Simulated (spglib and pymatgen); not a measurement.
Space group P6₃/mmc (No. 194); a = b = 5.8453 Å, c = 14.0903 Å, α = β = 90.00°, γ = 120.00°

```tsv
atom	site	symmetry	x	y	z
Ba	2b	-6m2	0.0000	0.0000	0.2500
Ba	4f	3m.	0.6667	0.3333	0.0868
Li	2a	-3m.	0.0000	0.0000	0.0000
Os	4f	3m.	0.3333	0.6667	0.1600
O	6h	mm2	0.0148	0.5074	0.2500
O	12k	.m.	0.1764	0.3527	0.0875
```

Which lines does a powder of this crystal give with Fe Kα radiation (λ = 1.93735 Å)?

Simulated powder pattern, Fe Kα, λ = 1.93735 Å (kinematic, ideal powder, no thermal factors, no anomalous dispersion; the 30 strongest lines at most, above 1 %, up to 2θ = 90°):

```csv
2θ (°),I/Imax (%),hkl
15.81,15,(0002)
22.06,27,(1 0 -1 0)
23.46,41,(1 0 -1 1)
27.26,6.6,(1 0 -1 2)
31.92,7.2,(0004)
32.68,14,(1 0 -1 3)
38.71,100,(1 1 -2 0)
39.15,35,(1 0 -1 4)
42.06,8.1,(1 1 -2 2)
45.00,4.3,(2 0 -2 0)
46.33,35,(1 0 -1 5)
47.99,6.6,(2 0 -2 2)
51.02,11,(1 1 -2 4)
51.54,12,(2 0 -2 3)
54.09,4.5,(1 0 -1 6)
56.23,22,(2 0 -2 4)
61.45,5.8,(2 1 -3 1)
61.92,19,(2 0 -2 5)
62.38,12,(1 0 -1 7)
66.28,4.3,(2 1 -3 3)
70.07,20,(3 0 -3 0)
70.36,13,(2 1 -3 4)
75.46,20,(2 1 -3 5)
75.88,10,(2 0 -2 7)
79.07,3.5,(3 0 -3 4)
80.73,5.2,(1 0 -1 9)
81.54,3.7,(2 1 -3 6)
83.04,19,(2 2 -4 0)
84.14,3.2,(2 0 -2 8)
88.61,11,(2 1 -3 7)
```

Coordinates from mp-542207 of the Materials Project (computed, not measured). (spglib and pymatgen; tolerance 0.01 Å.)
